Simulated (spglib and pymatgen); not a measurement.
Space group P6₃/mmc (No. 194); a = 3.027 Å, b = 3.027 Å, c = 12.483 Å, α = 90.00°, β = 90.00°, γ = 120.00°

```json
[
 {"atom": "Fe", "site": "2a", "symmetry": "-3m.", "x": "0.0000", "y": "0.0000", "z": "0.0000"},
 {"atom": "Ag", "site": "2c", "symmetry": "-6m2", "x": "0.3333", "y": "0.6667", "z": "0.2500"},
 {"atom": "O", "site": "4f", "symmetry": "3m.", "x": "0.3333", "y": "0.6667", "z": "0.0832"}
]
```

**Question.** Expand the sites to the full conventional cell.

**Answer.** 8 atoms, in fractional coordinates:

```tsv
atom	x	y	z
Fe	0.0000	0.0000	0.0000
Fe	0.0000	0.0000	0.5000
Ag	0.3333	0.6667	0.2500
Ag	0.6667	0.3333	0.7500
O	0.3333	0.6667	0.0832
O	0.3333	0.6667	0.4168
O	0.6667	0.3333	0.5832
O	0.6667	0.3333	0.9168
```

Structure: Materials Project mp-18966, relaxed with DFT. (spglib and pymatgen; tolerance 0.01 Å.)
